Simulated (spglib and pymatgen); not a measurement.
Space group P6₃mc (No. 186); a = 4.3592 Å, b = 4.3592 Å, c = 7.8305 Å, α = 90.00°, β = 90.00°, γ = 120.00°

```tsv
atom	site	symmetry	x	y	z
Nd	2a	3m.	0.0000	0.0000	0.4999
As	2b	3m.	0.6667	0.3333	0.2595
Pd	2b	3m.	0.3333	0.6667	0.2399
```

Q: Generate every atomic position in the conventional cell.

A: 6 atoms, in fractional coordinates:

```json
[
 {"atom": "Nd", "x": "0.0000", "y": "0.0000", "z": "0.4999"},
 {"atom": "Nd", "x": "0.0000", "y": "0.0000", "z": "0.9999"},
 {"atom": "As", "x": "0.3333", "y": "0.6667", "z": "0.7595"},
 {"atom": "As", "x": "0.6667", "y": "0.3333", "z": "0.2595"},
 {"atom": "Pd", "x": "0.3333", "y": "0.6667", "z": "0.2399"},
 {"atom": "Pd", "x": "0.6667", "y": "0.3333", "z": "0.7399"}
]
```

Structure: Materials Project mp-8950, relaxed with DFT. (spglib and pymatgen; tolerance 0.01 Å.)
